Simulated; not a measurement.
Related cells compared by their band gap.

Cell A: Sr2TaNO3 (Immm), 7 atoms in the cell; this is a cell whose start was taken from, or built on, an entry of a structure database, and that this text hasn't matched to a measured one, k-point mesh 10×10×10 on the run's own vectors.
```
Sr2TaNO3
1.0
    4.03525     0.00000     0.00000
    0.00000    -4.08812     0.00000
   -2.01762     2.04406    -6.35614
Sr Ta N O
2 1 1 3
Cartesian
  2.01762  -2.04406  -1.84339
  0.00000   0.00000  -4.51275
  0.00000   0.00000   0.00000
  0.00000  -2.04406   0.00000
  2.01762  -2.04406  -4.31151
  0.00000   0.00000  -2.04463
  2.01762   0.00000   0.00000
```

Cell B: Sr2TaNO3 (I4mm), 7 atoms in the cell; this is a structure built by hand that this text hasn't matched to a measured one, k-point mesh 10×10×10 on the run's own vectors.
```
Sr2TaNO3
1.0
    0.00000    -3.99626     0.00000
    3.99626     0.00000     0.00000
   -1.99813     1.99813     6.61030
Ta O N Sr
1 3 1 2
Direct
  0.99055   0.99055   0.98109
  0.50656   0.00656   0.01312
  0.00656   0.50656   0.01312
  0.16060   0.16060   0.32120
  0.84611   0.84611   0.69222
  0.34167   0.34167   0.68335
  0.64796   0.64796   0.29591
```

Computed with an electronic-structure code (plane waves, PAW), the program's default PAW set, cutoff 500 eV. The structures are at rest with PBE; other levels are single points on them. Neutral cells; Fermi-Dirac smearing of at most 0.05 eV in the solids, energies taken to zero width. The lattices are those relaxed with PBE, so at other levels the solids can be strained. The structures are the rest points that the relaxations reached, not proven lowest. The runs are scalar-relativistic, without spin-orbit coupling. A dispersion term ran beside these levels; it doesn't touch the electrons. Gaps are highest filled to lowest empty Kohn-Sham level on the run's k-point mesh, states of defects and surfaces included; edges off the mesh make the true gap smaller, and under 0.08 eV counts as none; a gap is called direct where the least direct separation is within 0.02 eV of it.

Q: Give the band gap (eV) at the level r2SCAN, cell by cell.

A: 
| cell | r2SCAN |
|---|---|
| A | 1.10 (direct) |
| B | 1.80 (indirect) |

With r2SCAN the value of B exceeds that of A by 0.7 eV.

The program is an electronic-structure code.
